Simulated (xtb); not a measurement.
cyanogen (C$_{2}$N$_{2}$), singlet, from a rough starting geometry; xtb with GFN2-xTB.

The xtb input:
```
$ xtb mol.xyz --gfn 2 --opt vtight --json

# file mol.xyz
4

N     -0.02208090     0.03048349     1.89498067
C     -0.02252681    -0.00530873     0.71947851
C     -0.01035792    -0.01104543    -0.66226612
N      0.02654985     0.04621846    -1.84616598
```

Q: Write the output that xtb gives for this input, abridged.

A: 
```
   ID    Z sym.   atoms
    1    7 N      1, 4
    2    6 C      2, 3

           -------------------------------------------------
          |                Calculation Setup                |
           -------------------------------------------------

           -------------------------------------------------
          |                 G F N 2 - x T B                 |
           -------------------------------------------------

          ...................................................
          :                      SETUP                      :
          :.................................................:
          :  # basis functions                  16          :
          :  # atomic orbitals                  16          :
          :  # shells                            8          :
          :  # electrons                        18          :
          :  max. iterations                   250          :
          :  Hamiltonian                  GFN2-xTB          :
          :  restarted?                      false          :
          :  GBSA solvation                  false          :
          :  PC potential                    false          :
          :  electronic temp.          300.0000000     K    :
          :  accuracy                    1.0000000          :
          :  -> integral cutoff          0.2500000E+02      :
          :  -> integral neglect         0.1000000E-07      :
          :  -> SCF convergence          0.1000000E-05 Eh   :
          :  -> wf. convergence          0.1000000E-03 e    :
          :  Broyden damping             0.4000000          :
          :  net charge                          0          :
          :  unpaired electrons                  0          :
          ...................................................

 iter      E             dE          RMSdq      gap      omega  full diag
   1    -10.0751951 -0.100752E+02  0.125E+01    4.24       0.0  T
   2    -10.0268434  0.483517E-01  0.994E+00    4.53       1.0  T
   3    -10.1642379 -0.137394E+00  0.560E+00    3.78       1.0  T
   4    -10.2028728 -0.386349E-01  0.583E-01    3.54       1.0  T
   5    -10.2032981 -0.425382E-03  0.351E-01    3.55       1.0  T
   6    -10.2034435 -0.145333E-03  0.972E-02    3.56       1.0  T
   7    -10.2034792 -0.357692E-04  0.643E-03    3.56       7.8  T
   8    -10.2034794 -0.122956E-06  0.158E-03    3.56      31.6  T
   9    -10.2034794 -0.135933E-08  0.913E-05    3.56     547.9  T
  10    -10.2034794  0.475886E-11  0.672E-05    3.56     744.3  T

   *** convergence criteria satisfied after 10 iterations ***

         :::::::::::::::::::::::::::::::::::::::::::::::::::::
         ::                     SUMMARY                     ::
         :::::::::::::::::::::::::::::::::::::::::::::::::::::
         :: total energy             -10.009256134849 Eh    ::
         :: gradient norm              0.140225674432 Eh/a0 ::
         :: HOMO-LUMO gap              3.558560339731 eV    ::
         ::.................................................::
         :: SCC energy               -10.203479455946 Eh    ::
         :: -> isotropic ES            0.010136009890 Eh    ::
         :: -> anisotropic ES          0.002354781284 Eh    ::
         :: -> anisotropic XC          0.037547160419 Eh    ::
         :: -> dispersion             -0.001576812363 Eh    ::
         :: repulsion energy           0.194223321097 Eh    ::
         :: add. restraining           0.000000000000 Eh    ::
         :: total charge               0.000000000000 e     ::
         :::::::::::::::::::::::::::::::::::::::::::::::::::::

      -----------------------------------------------------------
     |                   =====================                   |
     |                        A N C O P T                        |
     |                   =====================                   |
     |               Approximate Normal Coordinate               |
[...]
 * total energy  :   -10.0092561 Eh     change       -0.7725376E-11 Eh
 * total energy  :   -10.0144849 Eh     change       -0.5228794E-02 Eh
 * total energy  :   -10.0146089 Eh     change       -0.1239859E-03 Eh
 * total energy  :   -10.0146290 Eh     change       -0.2005089E-04 Eh
 * total energy  :   -10.0146730 Eh     change       -0.4399550E-04 Eh
 * total energy  :   -10.0146801 Eh     change       -0.7147013E-05 Eh
 * total energy  :   -10.0146821 Eh     change       -0.2031044E-05 Eh
 * total energy  :   -10.0146826 Eh     change       -0.4205791E-06 Eh
 * total energy  :   -10.0146827 Eh     change       -0.1594853E-06 Eh
 * total energy  :   -10.0146830 Eh     change       -0.3113482E-06 Eh
 * total energy  :   -10.0146831 Eh     change       -0.6288134E-07 Eh
   *** GEOMETRY OPTIMIZATION CONVERGED AFTER 11 ITERATIONS ***
         :: total energy             -10.014683093386 Eh    ::
[...]
         :: repulsion energy           0.238575965394 Eh    ::
         :: add. restraining           0.000000000000 Eh    ::
         :: total charge              -0.000000000000 e     ::
         :::::::::::::::::::::::::::::::::::::::::::::::::::::

           -------------------------------------------------
          |                Property Printout                |
           -------------------------------------------------

    * Orbital Energies and Occupations

         #    Occupation            Energy/Eh            Energy/eV
      -------------------------------------------------------------
         1        2.0000           -0.6990123             -19.0211
         2        2.0000           -0.6981237             -18.9969
         3        2.0000           -0.6506435             -17.7049
         4        2.0000           -0.5651991             -15.3798
         5        2.0000           -0.5651990             -15.3798
         6        2.0000           -0.5169808             -14.0678
         7        2.0000           -0.5169804             -14.0678
         8        2.0000           -0.4997117             -13.5978
         9        2.0000           -0.4674817             -12.7208 (HOMO)
        10                         -0.3278800              -8.9221 (LUMO)
        11                         -0.3278790              -8.9220
        12                         -0.1609173              -4.3788
        13                         -0.1609134              -4.3787
        14                          0.0770870               2.0976
        15                          0.8955066              24.3680
        16                          1.3616814              37.0532
      -------------------------------------------------------------
                  HL-Gap            0.1396017 Eh            3.7988 eV
             Fermi-level           -0.3976808 Eh          -10.8214 eV

     #   Z          covCN         q      C6AA      α(0)
     1   7 N        0.911    -0.140    24.034     7.090
     2   6 C        1.892     0.140    27.702     8.501
     3   6 C        1.892     0.140    27.702     8.501
     4   7 N        0.911    -0.140    24.034     7.090

 Mol. C6AA /au·bohr⁶  :        412.126278
 Mol. C8AA /au·bohr⁸  :      10508.378737
 Mol. α(0) /au        :         31.181531

Wiberg/Mayer (AO) data.
largest (>0.10) Wiberg bond orders for each atom

 ---------------------------------------------------------------------------
     #   Z sym  total        # sym  WBO       # sym  WBO       # sym  WBO
 ---------------------------------------------------------------------------
     1   7 N    3.032 --     2 C    2.794     4 N    0.202
     2   6 C    3.954 --     1 N    2.794     3 C    1.124
     3   6 C    3.954 --     4 N    2.794     2 C    1.124
     4   7 N    3.032 --     3 C    2.794     1 N    0.202
 ---------------------------------------------------------------------------

Topologies differ in total number of bonds
Writing topology from bond orders to xtbtopo.mol

molecular dipole:
                 x           y           z       tot (Debye)
 q only:       -0.001       0.000      -0.000
   full:       -0.003       0.000      -0.000       0.008
molecular quadrupole (traceless):
                xx          xy          yy          xz          yz          zz
 q only:        1.446      -0.000       1.447       0.050       0.015      -2.893
  q+dip:        2.373      -0.000       2.374       0.085       0.024      -4.747
   full:        4.113      -0.001       4.115       0.147       0.042      -8.228

optimized geometry written to: xtbopt.xyz

           -------------------------------------------------
          | TOTAL ENERGY              -10.014683093386 Eh   |
          | GRADIENT NORM               0.000543842919 Eh/α |
          | HOMO-LUMO GAP               3.798755136664 eV   |
           -------------------------------------------------

normal termination of xtb
```
